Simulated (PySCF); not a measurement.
Gas-phase reaction: SnO2 ⇌ SnO + O

Energies from PySCF (xtb for GFN2), thermal terms from the rigid-rotor harmonic-oscillator model, ideal gas at 1 bar. † marks an energy on the PBE0/def2-TZVP geometry and frequencies; other levels use their own. CCSD(T) freezes the core. Open shells (unrestricted): O (multiplicity 3, electronic degeneracy 9); the rest are closed-shell singlets. GFN2 has no spin-polarisation term. Spin-orbit splitting is ignored; it lowers the true energy and changes the entropy of O. Sn: scalar-relativistic def2 core potential, no spin-orbit coupling. SnO2: computed as isolated molecules; such fragments, hydroxides, amides, oligomers or adducts are transient or little studied in the gas. CCSD(T) isn't extrapolated to the basis-set limit; its ΔH°(298 K) is 152.3 kJ in def2-SVP and 220.2 kJ in def2-TZVPP. The harmonic model lacks anharmonicity and excited electronic states, which grow with temperature; levels with a mode under 35 cm⁻¹ are left out. Warning, large T1 diagnostic: SnO, SnO2 (CCSD(T)/def2-TZVPP†).

ΔH° and ΔS° at 298 K: CCSD(T)/def2-TZVPP† 220 kJ, 138 J/K; GFN2-xTB 559 kJ, 128 J/K; HF/def2-TZVP† -35 kJ, 138 J/K; PBE/def2-TZVP† 290 kJ, 138 J/K; PBE0/def2-QZVP† 233 kJ, 138 J/K; r2SCAN/def2-TZVP† 255 kJ, 138 J/K.

Problem. With the heat capacities included, give log10 K (1 bar) at 500, 1000, 1400, 1800, 2500 K from CCSD(T)/def2-TZVPP†, GFN2-xTB, HF/def2-TZVP†, PBE/def2-TZVP†, PBE0/def2-QZVP†, r2SCAN/def2-TZVP†.

Solution. 
| T (K) | CCSD(T)/def2-TZVPP† | GFN2-xTB | HF/def2-TZVP† | PBE/def2-TZVP† | PBE0/def2-QZVP† | r2SCAN/def2-TZVP† |
|---|---|---|---|---|---|---|
| 500 | -15.8 | -51.7 | 10.8 | -23.1 | -17.2 | -19.4 |
| 1000 | -4.3 | -22.5 | 9.0 | -7.9 | -5.0 | -6.1 |
| 1400 | -1.0 | -14.2 | 8.5 | -3.6 | -1.5 | -2.3 |
| 1800 | 0.8 | -9.6 | 8.2 | -1.3 | 0.4 | -0.3 |
| 2500 | 2.5 | -5.1 | 7.8 | 1.0 | 2.2 | 1.8 |
